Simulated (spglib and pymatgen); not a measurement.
Space group Im-3 (No. 204); a = 9.185 Å, b = 9.185 Å, c = 9.185 Å, α = 90.00°, β = 90.00°, γ = 90.00°

| atom | site | symmetry | x | y | z |
|---|---|---|---|---|---|
| Ni | 8c | .-3. | 0.2500 | 0.2500 | 0.2500 |
| Sb | 24g | m.. | 0.0000 | 0.1587 | 0.3370 |

Q: List the strongest reflections for neutron radiation (λ = 1.5401 Å).

A: Simulated powder pattern, neutron, λ = 1.5401 Å (kinematic, ideal powder, no thermal factors, coherent scattering alone; the 30 strongest lines at most, above 1 %, up to 2θ = 90°):

```json
[
 {"2θ (°)": "13.62", "d (Å)": "6.495", "I/Imax (%)": "4.5", "hkl": "(110)"},
 {"2θ (°)": "19.30", "d (Å)": "4.593", "I/Imax (%)": "50", "hkl": "(200)"},
 {"2θ (°)": "23.70", "d (Å)": "3.750", "I/Imax (%)": "4.6", "hkl": "(211)"},
 {"2θ (°)": "27.43", "d (Å)": "3.248", "I/Imax (%)": "23", "hkl": "(220)"},
 {"2θ (°)": "30.75", "d (Å)": "2.905", "I/Imax (%)": "71", "hkl": "(310)+(301)"},
 {"2θ (°)": "33.76", "d (Å)": "2.652", "I/Imax (%)": "13", "hkl": "(222)"},
 {"2θ (°)": "36.56", "d (Å)": "2.455", "I/Imax (%)": "30", "hkl": "(321)+(312)"},
 {"2θ (°)": "39.19", "d (Å)": "2.296", "I/Imax (%)": "11", "hkl": "(400)"},
 {"2θ (°)": "41.67", "d (Å)": "2.165", "I/Imax (%)": "8.6", "hkl": "(330)+(411)"},
 {"2θ (°)": "44.04", "d (Å)": "2.054", "I/Imax (%)": "100", "hkl": "(402)+(420)"},
 {"2θ (°)": "46.31", "d (Å)": "1.958", "I/Imax (%)": "12", "hkl": "(332)"},
 {"2θ (°)": "48.50", "d (Å)": "1.875", "I/Imax (%)": "81", "hkl": "(422)"},
 {"2θ (°)": "50.61", "d (Å)": "1.801", "I/Imax (%)": "28", "hkl": "(413)+(431)"},
 {"2θ (°)": "56.62", "d (Å)": "1.624", "I/Imax (%)": "4.7", "hkl": "(440)"},
 {"2θ (°)": "58.53", "d (Å)": "1.575", "I/Imax (%)": "28", "hkl": "(503)+(433)"},
 {"2θ (°)": "60.40", "d (Å)": "1.531", "I/Imax (%)": "9.9", "hkl": "(442)+(600)"},
 {"2θ (°)": "62.23", "d (Å)": "1.490", "I/Imax (%)": "7.1", "hkl": "(532)+(611)"},
 {"2θ (°)": "64.04", "d (Å)": "1.452", "I/Imax (%)": "30", "hkl": "(620)+(602)"},
 {"2θ (°)": "67.57", "d (Å)": "1.385", "I/Imax (%)": "46", "hkl": "(622)"},
 {"2θ (°)": "69.30", "d (Å)": "1.354", "I/Imax (%)": "35", "hkl": "(631)+(613)"},
 {"2θ (°)": "71.02", "d (Å)": "1.326", "I/Imax (%)": "20", "hkl": "(444)"},
 {"2θ (°)": "72.71", "d (Å)": "1.299", "I/Imax (%)": "10", "hkl": "(534)+(543)"},
 {"2θ (°)": "74.39", "d (Å)": "1.274", "I/Imax (%)": "28", "hkl": "(604)+(640)"},
 {"2θ (°)": "76.06", "d (Å)": "1.250", "I/Imax (%)": "8.9", "hkl": "(633)+(721)"},
 {"2θ (°)": "77.71", "d (Å)": "1.227", "I/Imax (%)": "15", "hkl": "(642)+(624)"},
 {"2θ (°)": "79.35", "d (Å)": "1.206", "I/Imax (%)": "19", "hkl": "(703)+(730)"},
 {"2θ (°)": "82.62", "d (Å)": "1.167", "I/Imax (%)": "14", "hkl": "(732)+(615)"},
 {"2θ (°)": "84.24", "d (Å)": "1.148", "I/Imax (%)": "8.0", "hkl": "(800)"},
 {"2θ (°)": "87.47", "d (Å)": "1.114", "I/Imax (%)": "71", "hkl": "(644)+(820)"},
 {"2θ (°)": "89.08", "d (Å)": "1.098", "I/Imax (%)": "20", "hkl": "(635)+(653)"}
]
```

Coordinates from mp-1106023 of the Materials Project (computed, not measured). Analysis: spglib and pymatgen, 0.01 Å.
